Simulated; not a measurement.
Input (MP2/6-31G*):

Input for the program:
```yaml
crystal:
  periodic: [false, false, false]
  atoms:
    - {symbol: Al, position_ang: [-0.00000000, -0.00000000, -0.68151076]}
    - {symbol: F, position_ang: [0.00000000, 0.00000000, 0.98440443]}
basis:
  gaussian:
    orbitals: 6-31G*
total_charge: -1
magnetization: {spin_polarized: true, initial_magnetization: 1}
correlation: {method: mp2, electrons: outside_noble_gas}
```

Problem. What final total energy does it give?

Solution. -341.58614 Eh.
